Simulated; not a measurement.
We look at the energy of one form of CoO over another. The value is E(A) − E(B), in meV per atom.

A: CoO (I-4m2), 4 atoms in the cell; this is a structure built by hand that this text hasn't matched to a measured one; metallic (partly filled levels) with PBE; spin state with PBE: moments up on 1 and down on 1 atoms, net moment 0.0 μB a cell, k-point mesh 10×10×8 on the run's own vectors.
```
CELL_PARAMETERS angstrom
      3.20605     0.00000     0.00000
      0.00000     3.20605     0.00000
      0.00000     0.00000     4.40727
ATOMIC_POSITIONS crystal
  Co 0.00000 0.00000 0.00000
  O  0.50000 0.00000 0.25000
  Co 0.50000 0.50000 0.50000
  O  0.00000 0.50000 0.75000
```
Directions of the spins with PBE, in the order of the atoms (0 for none): + 0 - 0.

B: CoO (wurtzite, P6₃mc), 4 atoms in the cell; this is a structure built by hand that this text hasn't matched to a measured one; spin state with PBE: moments up on 1 and down on 1 atoms, net moment 0.0 μB a cell, k-point mesh 12×12×8 on the run's own vectors.
```yaml
crystal:
  lattice:
    - [3.16719, 0.00000, 0.00000]
    - [-1.58360, 2.74287, 0.00000]
    - [0.00000, 0.00000, 5.28834]
  atoms:
    - { symbol: Co, position: [0.00000, 0.00000, 0.99068] }
    - { symbol: O, position: [0.33333, 0.66667, 0.12961] }
    - { symbol: Co, position: [0.33333, 0.66667, 0.49068] }
    - { symbol: O, position: [0.00000, 0.00000, 0.62962] }
```
Directions of the spins with PBE, in the order of the atoms (0 for none): + 0 - 0.

Computed with an electronic-structure code (plane waves, PAW), its PAW set soft_1, cutoff 420 eV. The structures are at rest with PBE; other levels are single points on them. HSE06 runs on coarser k-point meshes, mended by the PBE difference between the two meshes. Neutral cells; Fermi-Dirac smearing of at most 0.05 eV in the solids, energies taken to zero width. The lattices are those relaxed with PBE, so at other levels the solids can be strained, which adds to the spread. A dispersion term (D3(BJ), or D4 for r2SCAN) was computed beside these levels and is taken off wherever the name lacks it. Space groups of crystals are read within 0.01 Å. No zero-point or thermal terms. No Hubbard U is applied. No search over spin orders was made beyond those shown. The state moves with the level: A is free of partly filled levels with HSE06 but metallic or partly filled with PBE. The spin orders are those of the cells' starts and needn't be alike or lowest, so part of the difference is magnetic.

### Question
Give the value at the level PBE.

### Answer
-34 meV/atom for A less B, so CoO (I-4m2) (A) lies lower.

### Question
How does the value move with the functional?

### Answer
```json
[
 {"Functional": "HSE06", "value (meV/atom)": "-14", "less PBE": "20"}
]
```

The levels shown span 20 meV/atom, from PBE (-34) to HSE06 (-14).

The program is a first-principles code.
